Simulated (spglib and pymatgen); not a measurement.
This cell was written in a non-standard basis with a shifted origin.

```cif
data_LuMn6Sn6
_chemical_formula_sum 'Lu1 Mn6 Sn6'
_space_group_name_H-M_alt 'P 1'
_space_group_IT_number 1
_cell_length_a 10.51636
_cell_length_b 10.51636
_cell_length_c 8.99853
_cell_angle_alpha 31.166
_cell_angle_beta 148.834
_cell_angle_gamma 126.745
loop_
_space_group_symop_operation_xyz
  'x, y, z'
loop_
_atom_site_label
_atom_site_type_symbol
_atom_site_fract_x
_atom_site_fract_y
_atom_site_fract_z
_atom_site_occupancy
Lu1 Lu 0.91464 0.44439 0.20819 1
Mn1 Mn 0.41464 0.94439 0.96033 1
Mn2 Mn 0.41464 0.44439 0.95605 1
Mn3 Mn 0.41464 0.44439 0.46033 1
Mn4 Mn 0.91464 0.94439 0.46033 1
Mn5 Mn 0.41464 0.94439 0.45605 1
Mn6 Mn 0.91464 0.94439 0.95605 1
Sn1 Sn 0.24797 0.77773 0.70819 1
Sn2 Sn 0.91464 0.44439 0.87667 1
Sn3 Sn 0.58130 0.11106 0.70819 1
Sn4 Sn 0.24797 0.77773 0.20819 1
Sn5 Sn 0.58130 0.11106 0.20819 1
Sn6 Sn 0.91464 0.44439 0.53971 1
```

Task: Find the space group, the conventional cell and the occupied Wyckoff positions.

Result: Hexagonal, point group 6/mmm, Pearson symbol hP13; the primitive cell holds 13 atoms. Sites, in one of the equivalent choices of origin:

Space group P6/mmm (No. 191); a = 5.4425 Å, b = 5.4425 Å, c = 8.9985 Å, α = 90.00°, β = 90.00°, γ = 120.00°

| atom | site | symmetry | x | y | z |
|---|---|---|---|---|---|
| Lu | 1a | 6/mmm | 0.0000 | 0.0000 | 0.0000 |
| Mn | 6i | 2mm | 0.5000 | 0.5000 | 0.2479 |
| Sn | 2c | -6m2 | 0.3333 | 0.6667 | 0.0000 |
| Sn | 2d | -6m2 | 0.3333 | 0.6667 | 0.5000 |
| Sn | 2e | 6mm | 0.0000 | 0.0000 | 0.3315 |

Structure: Materials Project mp-1103835, relaxed with DFT. Worked out with spglib and pymatgen to 0.01 Å.
